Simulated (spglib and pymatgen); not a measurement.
## TaV(Cu3S4)2: one structure

Input:

```cif
data_Cu6S8TaV
_chemical_formula_sum 'Ta1 V1 Cu6 S8'
_space_group_name_H-M_alt 'P 1'
_space_group_IT_number 1
_cell_length_a 7.76444
_cell_length_b 7.76444
_cell_length_c 5.49987
_cell_angle_alpha 90.000
_cell_angle_beta 90.000
_cell_angle_gamma 90.000
loop_
_space_group_symop_operation_xyz
  'x, y, z'
loop_
_atom_site_label
_atom_site_type_symbol
_atom_site_fract_x
_atom_site_fract_y
_atom_site_fract_z
_atom_site_occupancy
Ta1 Ta 0.00000 0.00000 0.00000 1
V1 V 0.50000 0.50000 0.00000 1
Cu1 Cu 0.25383 0.74617 0.00000 1
Cu2 Cu 0.74617 0.74617 0.00000 1
Cu3 Cu 0.74617 0.25383 0.00000 1
Cu4 Cu 0.25383 0.25383 0.00000 1
Cu5 Cu 0.00000 0.00000 0.50000 1
Cu6 Cu 0.50000 0.50000 0.50000 1
S1 S 0.50000 0.26722 0.76586 1
S2 S 0.26722 0.50000 0.23414 1
S3 S 0.50000 0.73278 0.76586 1
S4 S 0.73278 0.50000 0.23414 1
S5 S 0.00000 0.75574 0.75665 1
S6 S 0.75574 0.00000 0.24335 1
S7 S 0.00000 0.24426 0.75665 1
S8 S 0.24426 0.00000 0.24335 1
```

### Question
What is the symmetry of this crystal? Give space group, standard cell and sites.

### Answer
Tetragonal, point group -42m, Pearson symbol tP16; the primitive cell holds 16 atoms. Sites, in one of the equivalent choices of origin:

Space group P-4m2 (No. 115); a = b = 7.7644 Å, c = 5.4999 Å, α = β = γ = 90.00°

```
atom  site  symmetry       x       y       z
----  ----  --------  ------  ------  ------
Ta      1a      -4m2  0.0000  0.0000  0.0000
V       1b      -4m2  0.5000  0.5000  0.0000
Cu      4h       ..2  0.2538  0.2538  0.0000
Cu      1d      -4m2  0.0000  0.0000  0.5000
Cu      1c      -4m2  0.5000  0.5000  0.5000
S       4k       .m.  0.2672  0.5000  0.2341
S       4j       .m.  0.2443  0.0000  0.2433
```

Coordinates from mp-1217849 of the Materials Project (computed, not measured). By spglib and pymatgen, symprec 0.01 Å.
